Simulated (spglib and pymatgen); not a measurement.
## MoPO5 structure problem

```yaml
crystal:
  lattice:
    - [6.20613, 0.00000, 0.00000]
    - [0.00000, 6.20613, 0.00000]
    - [0.00000, 0.00000, 4.21420]
  atoms:
    - { symbol: Mo, position: [0.00000, 0.50000, 0.80537] }
    - { symbol: Mo, position: [0.50000, 0.00000, 0.19463] }
    - { symbol: P, position: [0.50000, 0.50000, 0.50000] }
    - { symbol: P, position: [0.00000, 0.00000, 0.50000] }
    - { symbol: O, position: [0.69291, 0.55586, 0.70942] }
    - { symbol: O, position: [0.94414, 0.19291, 0.70942] }
    - { symbol: O, position: [0.30709, 0.44414, 0.70942] }
    - { symbol: O, position: [0.05586, 0.80709, 0.70942] }
    - { symbol: O, position: [0.80709, 0.94414, 0.29058] }
    - { symbol: O, position: [0.55586, 0.30709, 0.29058] }
    - { symbol: O, position: [0.19291, 0.05586, 0.29058] }
    - { symbol: O, position: [0.44414, 0.69291, 0.29058] }
    - { symbol: O, position: [0.50000, 0.00000, 0.79686] }
    - { symbol: O, position: [0.00000, 0.50000, 0.20314] }
```

Question: Give it as an XYZ file.

Answer: 
```xyz
14
Lattice="6.2061 0.0000 0.0000 0.0000 6.2061 0.0000 0.0000 0.0000 4.2142" Properties=species:S:1:pos:R:3 pbc="T T T"
Mo     0.0000     3.1031     3.3940
Mo     3.1031     0.0000     0.8202
P      3.1031     3.1031     2.1071
P      0.0000     0.0000     2.1071
O      4.3003     3.4497     2.9896
O      5.8595     1.1972     2.9896
O      1.9058     2.7564     2.9896
O      0.3467     5.0089     2.9896
O      5.0089     5.8595     1.2246
O      3.4497     1.9058     1.2246
O      1.1972     0.3467     1.2246
O      2.7564     4.3003     1.2246
O      3.1031     0.0000     3.3581
O      0.0000     3.1031     0.8561
```

The structure is the DFT-relaxed one (GGA, GGA+U or r2SCAN) of Materials Project entry mp-504818. Worked out with spglib and pymatgen to 0.01 Å.
